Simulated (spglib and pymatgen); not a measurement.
Space group P6₃/mmc (No. 194); a = 7.4665 Å, b = 7.4665 Å, c = 18.5753 Å, α = 90.00°, β = 90.00°, γ = 120.00°

```tsv
atom	site	symmetry	x	y	z
Cs	4f	3m.	0.3333	0.6667	0.0879
Cs	2b	-6m2	0.0000	0.0000	0.2500
Cd	4f	3m.	0.6667	0.3333	0.1603
Cd	2a	-3m.	0.0000	0.0000	0.0000
Cl	12k	.m.	0.3312	0.1656	0.0819
Cl	6h	mm2	0.5066	0.0131	0.2500
```

All Cs atoms are moved by 0.15 Å along [100], the rest is kept.

Question: Which space group has the crystal after this change?

Answer: Orthorhombic, point group mm2 (order 4, from 24), Pearson symbol oS60. Sites in one of the equivalent settings:

Space group Ama2 (No. 40); a = 18.575 Å, b = 12.932 Å, c = 7.466 Å, α = β = γ = 90.00°

```json
[
 {"atom": "Cs", "site": "8c", "symmetry": "1", "x": "0.0879", "y": "0.1667", "z": "0.5201"},
 {"atom": "Cs", "site": "4b", "symmetry": "m..", "x": "0.2500", "y": "0.0000", "z": "0.0201"},
 {"atom": "Cd", "site": "8c", "symmetry": "1", "x": "0.1603", "y": "0.3333", "z": "0.0000"},
 {"atom": "Cd", "site": "4a", "symmetry": "..2", "x": "0.0000", "y": "0.0000", "z": "0.0000"},
 {"atom": "Cl", "site": "8c", "symmetry": "1", "x": "0.0819", "y": "0.1656", "z": "0.0000"},
 {"atom": "Cl", "site": "8c", "symmetry": "1", "x": "0.0819", "y": "0.4172", "z": "0.2516"},
 {"atom": "Cl", "site": "8c", "symmetry": "1", "x": "0.5819", "y": "0.0828", "z": "0.2484"},
 {"atom": "Cl", "site": "4b", "symmetry": "m..", "x": "0.2500", "y": "0.2533", "z": "0.2402"},
 {"atom": "Cl", "site": "4b", "symmetry": "m..", "x": "0.7500", "y": "0.2467", "z": "0.2598"},
 {"atom": "Cl", "site": "4b", "symmetry": "m..", "x": "0.2500", "y": "0.4934", "z": "0.0000"}
]
```

The structure is the DFT-relaxed one (GGA, GGA+U or r2SCAN) of Materials Project entry mp-619015. Worked out with spglib and pymatgen to 0.01 Å.
